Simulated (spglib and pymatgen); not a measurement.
Space group Pnma (No. 62); a = 9.7635 Å, b = 6.9203 Å, c = 5.4519 Å, α = β = γ = 90.00°

```tsv
atom	site	symmetry	x	y	z
Mn	4a	-1	0.0000	0.0000	0.0000
V	4c	.m.	0.3221	0.2500	0.0214
Ag	4c	.m.	0.1513	0.2500	0.4994
O	4c	.m.	0.1385	0.2500	0.0605
O	4c	.m.	0.1179	0.7500	0.2142
O	8d	1	0.3850	0.0509	0.1774
```

Question: Expand the sites to the full conventional cell.

Answer: 28 atoms, in fractional coordinates:

```json
[
 {"atom": "Mn", "x": "0.0000", "y": "0.0000", "z": "0.0000"},
 {"atom": "Mn", "x": "0.0000", "y": "0.5000", "z": "0.0000"},
 {"atom": "Mn", "x": "0.5000", "y": "0.0000", "z": "0.5000"},
 {"atom": "Mn", "x": "0.5000", "y": "0.5000", "z": "0.5000"},
 {"atom": "V", "x": "0.1779", "y": "0.7500", "z": "0.5214"},
 {"atom": "V", "x": "0.3221", "y": "0.2500", "z": "0.0214"},
 {"atom": "V", "x": "0.6779", "y": "0.7500", "z": "0.9786"},
 {"atom": "V", "x": "0.8221", "y": "0.2500", "z": "0.4786"},
 {"atom": "Ag", "x": "0.1513", "y": "0.2500", "z": "0.4994"},
 {"atom": "Ag", "x": "0.3487", "y": "0.7500", "z": "0.9994"},
 {"atom": "Ag", "x": "0.6513", "y": "0.2500", "z": "0.0006"},
 {"atom": "Ag", "x": "0.8487", "y": "0.7500", "z": "0.5006"},
 {"atom": "O", "x": "0.1385", "y": "0.2500", "z": "0.0605"},
 {"atom": "O", "x": "0.3615", "y": "0.7500", "z": "0.5605"},
 {"atom": "O", "x": "0.6385", "y": "0.2500", "z": "0.4395"},
 {"atom": "O", "x": "0.8615", "y": "0.7500", "z": "0.9395"},
 {"atom": "O", "x": "0.1179", "y": "0.7500", "z": "0.2142"},
 {"atom": "O", "x": "0.3821", "y": "0.2500", "z": "0.7142"},
 {"atom": "O", "x": "0.6179", "y": "0.7500", "z": "0.2858"},
 {"atom": "O", "x": "0.8821", "y": "0.2500", "z": "0.7858"},
 {"atom": "O", "x": "0.1150", "y": "0.5509", "z": "0.6774"},
 {"atom": "O", "x": "0.1150", "y": "0.9491", "z": "0.6774"},
 {"atom": "O", "x": "0.3850", "y": "0.0509", "z": "0.1774"},
 {"atom": "O", "x": "0.3850", "y": "0.4491", "z": "0.1774"},
 {"atom": "O", "x": "0.6150", "y": "0.5509", "z": "0.8226"},
 {"atom": "O", "x": "0.6150", "y": "0.9491", "z": "0.8226"},
 {"atom": "O", "x": "0.8850", "y": "0.0509", "z": "0.3226"},
 {"atom": "O", "x": "0.8850", "y": "0.4491", "z": "0.3226"}
]
```

Structure: Materials Project mp-542979, relaxed with DFT. By spglib and pymatgen, symprec 0.01 Å.
